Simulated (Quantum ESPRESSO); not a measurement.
# Worked example: self-consistent single point of InAs (F-43m, 2 atoms in the cell) in Quantum ESPRESSO

Computed with PBE, PseudoDojo standard norm-conserving (PBE) pseudopotentials (plane waves; Quantum ESPRESSO).

Input:

```fortran
&CONTROL
  calculation = 'scf'
  prefix = 'scf'
  outdir = './tmp'
  pseudo_dir = './'
  tprnfor = .true.
  tstress = .true.
/
&SYSTEM
  ibrav = 2
  celldm(1) = 11.4517403152
  nat = 2
  ntyp = 2
  ecutwfc = 85
  occupations = 'smearing'
  smearing = 'fd'
  degauss = 0.0036749
/
&ELECTRONS
  conv_thr = 1.0d-10
  mixing_beta = 0.7
/
ATOMIC_SPECIES
In   114.8180  In.upf
As    74.9216  As.upf
ATOMIC_POSITIONS {crystal}
In    0.0000000000    0.0000000000    0.0000000000
As    0.2500000000    0.2500000000    0.2500000000
K_POINTS {automatic}
9 9 9  0 0 0
```

Output (repeated stretches shortened):

```
     G-vector sticks info
     --------------------
     sticks:   dense  smooth     PW     G-vecs:    dense   smooth      PW
     Sum        1531    1531    439                39693    39693    6183

     bravais-lattice index     =            2
     lattice parameter (alat)  =      11.4517  a.u.
     unit-cell volume          =     375.4521 (a.u.)^3
     number of atoms/cell      =            2
     number of atomic types    =            2
     number of electrons       =        28.00
     number of Kohn-Sham states=           18
     kinetic-energy cutoff     =      85.0000  Ry
     charge density cutoff     =     340.0000  Ry
     scf convergence threshold =      1.0E-10
     mixing beta               =       0.7000
     number of iterations used =            8  plain     mixing
     Exchange-correlation= PBE
                           (   1   4   3   4   0   0   0)

     crystal axes: (cart. coord. in units of alat)
               a(1) = (  -0.500000   0.000000   0.500000 )
               a(2) = (   0.000000   0.500000   0.500000 )
               a(3) = (  -0.500000   0.500000   0.000000 )

     reciprocal axes: (cart. coord. in units 2 pi/alat)
               b(1) = ( -1.000000 -1.000000  1.000000 )
               b(2) = (  1.000000  1.000000  1.000000 )
               b(3) = ( -1.000000  1.000000 -1.000000 )

     ./In.upf
     Pseudo is Norm-conserving + core correction, Zval = 13.0
     Using radial grid of 1964 points,  6 beta functions with:

     ./As.upf
     Pseudo is Norm-conserving + core correction, Zval = 15.0
     Using radial grid of 1358 points,  6 beta functions with:

     atomic species   valence    mass     pseudopotential
     In               13.00   114.81800     In( 1.00)
     As               15.00    74.92160     As( 1.00)

     24 Sym. Ops. (no inversion) found

   Cartesian axes

     site n.     atom                  positions (alat units)
         1        In     tau(   1) = (   0.0000000   0.0000000   0.0000000  )
         2        As     tau(   2) = (  -0.2500000   0.2500000   0.2500000  )

     number of k points=    35  Fermi-Dirac smearing, width (Ry)=  0.0037
                       cart. coord. in units 2pi/alat
        k(    1) = (   0.0000000   0.0000000   0.0000000), wk =   0.0027435
        k(    2) = (  -0.1111111   0.1111111  -0.1111111), wk =   0.0219479
        k(    3) = (  -0.2222222   0.2222222  -0.2222222), wk =   0.0219479
   [... 32 lines left out ...]

     Dense  grid:    39693 G-vectors     FFT dimensions: (  48,  48,  48)

     Initial potential from superposition of free atoms

     starting charge      27.9959, renormalised to      28.0000

     Self-consistent Calculation

     iteration #  1     ecut=    85.00 Ry     beta= 0.70
     Davidson diagonalization with overlap
     ethr =  1.00E-02,  avg # of iterations =  4.2

     Threshold (ethr) on eigenvalues was too large:
     Diagonalizing with lowered threshold

     Davidson diagonalization with overlap
     ethr =  2.45E-04,  avg # of iterations =  2.4

     total energy              =    -345.05080561 Ry
     estimated scf accuracy    <       0.06917724 Ry

     iteration #  2     ecut=    85.00 Ry     beta= 0.70
     Davidson diagonalization with overlap
     ethr =  2.47E-04,  avg # of iterations =  2.5

     total energy              =    -345.06703144 Ry
     estimated scf accuracy    <       0.01769242 Ry

     iteration #  3     ecut=    85.00 Ry     beta= 0.70
     Davidson diagonalization with overlap
     ethr =  6.32E-05,  avg # of iterations =  2.0

     total energy              =    -345.07110347 Ry
     estimated scf accuracy    <       0.00040367 Ry

   [... 4 blocks of this kind left out ...]

     iteration #  8     ecut=    85.00 Ry     beta= 0.70
     Davidson diagonalization with overlap
     ethr =  8.83E-12,  avg # of iterations =  2.6

     total energy              =    -345.07116809 Ry
     estimated scf accuracy    <          1.6E-10 Ry

     iteration #  9     ecut=    85.00 Ry     beta= 0.70
     Davidson diagonalization with overlap
     ethr =  5.88E-13,  avg # of iterations =  3.4

     End of self-consistent calculation

          k = 0.0000 0.0000 0.0000 (  4957 PWs)   bands (ev):

   -27.0264 -27.0264 -27.0264 -27.0183 -27.0183  -6.4118  -6.4118  -6.4118
    -6.2912  -6.2912  -3.8128   7.7782   8.0093   8.0093   8.0093  11.9261
    11.9261  11.9261

          k =-0.1111 0.1111-0.1111 (  4981 PWs)   bands (ev):

   -27.0264 -27.0264 -27.0264 -27.0183 -27.0183  -6.4271  -6.4073  -6.4073
    -6.2913  -6.2913  -3.6868   6.3246   7.8558   7.8558   9.0141  12.0219
    12.1526  12.1526

   [... 33 blocks of this kind left out ...]

     the Fermi energy is     8.0697 ev

!    total energy              =    -345.07116809 Ry
     estimated scf accuracy    <          1.6E-11 Ry
     smearing contrib. (-TS)   =      -0.00003351 Ry
     internal energy E=F+TS    =    -345.07113458 Ry

     The total energy is F=E-TS. E is the sum of the following terms:
     one-electron contribution =    -177.39697569 Ry
     hartree contribution      =     105.02801291 Ry
     xc contribution           =     -87.64814270 Ry
     ewald contribution        =    -185.05402910 Ry

     convergence has been achieved in   9 iterations

     Forces acting on atoms (cartesian axes, Ry/au):

     atom    1 type  1   force =     0.00000000    0.00000000   -0.00000000
     atom    2 type  2   force =     0.00000000    0.00000000    0.00000000

     Total force =     0.000000     Total SCF correction =     0.000000

          total   stress  (Ry/bohr**3)                   (kbar)     P=       35.66
   0.00024240   0.00000000   0.00000000           35.66        0.00        0.00
   0.00000000   0.00024240  -0.00000000            0.00       35.66       -0.00
   0.00000000  -0.00000000   0.00024240            0.00       -0.00       35.66

   JOB DONE.
```

The run converged in 9 iterations.

The starting cell has typed, rounded lattice constants, without a prior relaxation at this level. With a pressure of about 4 GPa the cell is away from its equilibrium volume at this level. The run gives no clean gap (levels at the Fermi energy touch, overlap or are partly filled at this smearing), which alone does not show that the compound is a metal.

Cost on one core of a shared machine: roughly 40 s.
